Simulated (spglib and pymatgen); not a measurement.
Simulated powder pattern, Fe Kα, λ = 1.93735 Å (kinematic, ideal powder, no thermal factors, no anomalous dispersion; the 14 strongest lines at most, above 1 %, up to 2θ = 90°):

| 2θ (°) | I/Imax (%) |
|---|---|
| 26.57 | 6.6 |
| 30.06 | 9.0 |
| 30.08 | 18 |
| 37.78 | 50 |
| 37.79 | 100 |
| 45.61 | 24 |
| 53.39 | 30 |
| 53.42 | 15 |
| 55.61 | 7.0 |
| 67.23 | 9.7 |
| 67.27 | 19 |
| 72.79 | 25 |
| 72.82 | 12 |
| 79.09 | 12 |

Task: Which structure gives this pattern?
A. Ba3SiO, Pnma (No. 62), a = 7.6982 Å, b = 10.8088 Å, c = 7.5766 Å, α = β = γ = 90.00°
B. Ba2Si3Ag, Fddd, origin choice 1 (No. 70), a = 8.6202 Å, b = 14.9433 Å, c = 19.9927 Å, α = β = γ = 90.00°
C. BaSi9Rh2, C2/c (No. 15), a = 6.2630 Å, b = 21.5381 Å, c = 6.2785 Å, α = γ = 90.00°, β = 90.29°
D. Ba2LiSi3, Fddd, origin choice 1 (No. 70), a = 8.7422 Å, b = 15.2003 Å, c = 19.6276 Å, α = β = γ = 90.00°

Result: B, Ba2Si3Ag, Fddd, origin choice 1 (No. 70), a = 8.6202 Å, b = 14.9433 Å, c = 19.9927 Å, α = β = γ = 90.00°

Other candidates: Ba2LiSi3, DFT-relaxed, Materials Project mp-15521; BaSi9Rh2, DFT-relaxed, Materials Project mp-1190822; Ba3SiO, DFT-relaxed, Materials Project mp-755363.

Structure: Materials Project mp-9867, relaxed with DFT. Worked out with spglib and pymatgen to 0.01 Å.
